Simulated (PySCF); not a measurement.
Gas-phase reaction: 2 Zn(OH)2 = 2 Zn + 2 H2O + O2

Computed with PySCF and rigid-rotor harmonic-oscillator thermochemistry at 1 bar. † marks an energy on the PBE0/def2-TZVP geometry and frequencies. Open shells (unrestricted): O2 (multiplicity 3); the rest are closed-shell singlets. Zn: all electrons, no relativistic terms. No R ln 2 is added for the mirror-image form of Zn(OH)2. Zn(OH)2: computed as isolated molecules; such fragments, hydroxides, amides, oligomers or adducts are transient or little studied in the gas. The harmonic model lacks anharmonicity and excited electronic states, which grow with temperature; levels with a mode under 35 cm⁻¹ are left out.

ΔH° and ΔS° at 298 K: BLYP/def2-TZVP† 450 kJ, 333 J/K; HF/def2-TZVP† 408 kJ, 333 J/K; M06-2X/def2-TZVP† 542 kJ, 333 J/K.

Task: With the heat capacities included, give log10 K (1 bar) at 500, 600, 1000, 1200, 2000 K from BLYP/def2-TZVP†, HF/def2-TZVP†, M06-2X/def2-TZVP†.

Result: 
```
T (K)  BLYP/def2-TZVP†  HF/def2-TZVP†  M06-2X/def2-TZVP†
-----  ---------------  -------------  -----------------
500              -29.6          -25.3              -39.3
600              -21.9          -18.2              -29.9
1000              -6.5           -4.3              -11.4
1200              -2.8           -0.9               -6.8
2000               4.6            5.7                2.2
```
